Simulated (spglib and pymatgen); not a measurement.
# NaEr(MoO4)2 in I-4

Space group I-4 (No. 82); a = b = 5.228 Å, c = 11.351 Å, α = β = γ = 90.00°

```tsv
atom	site	symmetry	x	y	z
Na	2a	-4..	0.0000	0.0000	0.0000
Er	2c	-4..	0.0000	0.5000	0.2500
Mo	2b	-4..	0.0000	0.0000	0.5000
Mo	2d	-4..	0.5000	0.0000	0.2500
O	8g	1	0.2544	0.3540	0.0900
O	8g	1	0.3362	0.2472	0.3316
```

Task: Generate every atomic position in the conventional cell.

Result: 24 atoms, in fractional coordinates:

```json
[
 {"atom": "Na", "x": "0.0000", "y": "0.0000", "z": "0.0000"},
 {"atom": "Na", "x": "0.5000", "y": "0.5000", "z": "0.5000"},
 {"atom": "Er", "x": "0.0000", "y": "0.5000", "z": "0.2500"},
 {"atom": "Er", "x": "0.5000", "y": "0.0000", "z": "0.7500"},
 {"atom": "Mo", "x": "0.0000", "y": "0.0000", "z": "0.5000"},
 {"atom": "Mo", "x": "0.5000", "y": "0.5000", "z": "0.0000"},
 {"atom": "Mo", "x": "0.0000", "y": "0.5000", "z": "0.7500"},
 {"atom": "Mo", "x": "0.5000", "y": "0.0000", "z": "0.2500"},
 {"atom": "O", "x": "0.1460", "y": "0.7544", "z": "0.4100"},
 {"atom": "O", "x": "0.2456", "y": "0.1460", "z": "0.5900"},
 {"atom": "O", "x": "0.2544", "y": "0.3540", "z": "0.0900"},
 {"atom": "O", "x": "0.3540", "y": "0.7456", "z": "0.9100"},
 {"atom": "O", "x": "0.6460", "y": "0.2544", "z": "0.9100"},
 {"atom": "O", "x": "0.7456", "y": "0.6460", "z": "0.0900"},
 {"atom": "O", "x": "0.7544", "y": "0.8540", "z": "0.5900"},
 {"atom": "O", "x": "0.8540", "y": "0.2456", "z": "0.4100"},
 {"atom": "O", "x": "0.1638", "y": "0.2528", "z": "0.8316"},
 {"atom": "O", "x": "0.2472", "y": "0.6638", "z": "0.6684"},
 {"atom": "O", "x": "0.2528", "y": "0.8362", "z": "0.1684"},
 {"atom": "O", "x": "0.3362", "y": "0.2472", "z": "0.3316"},
 {"atom": "O", "x": "0.6638", "y": "0.7528", "z": "0.3316"},
 {"atom": "O", "x": "0.7472", "y": "0.1638", "z": "0.1684"},
 {"atom": "O", "x": "0.7528", "y": "0.3362", "z": "0.6684"},
 {"atom": "O", "x": "0.8362", "y": "0.7472", "z": "0.8316"}
]
```

Structure: Materials Project mp-1221047, relaxed with DFT. Worked out with spglib and pymatgen to 0.01 Å.
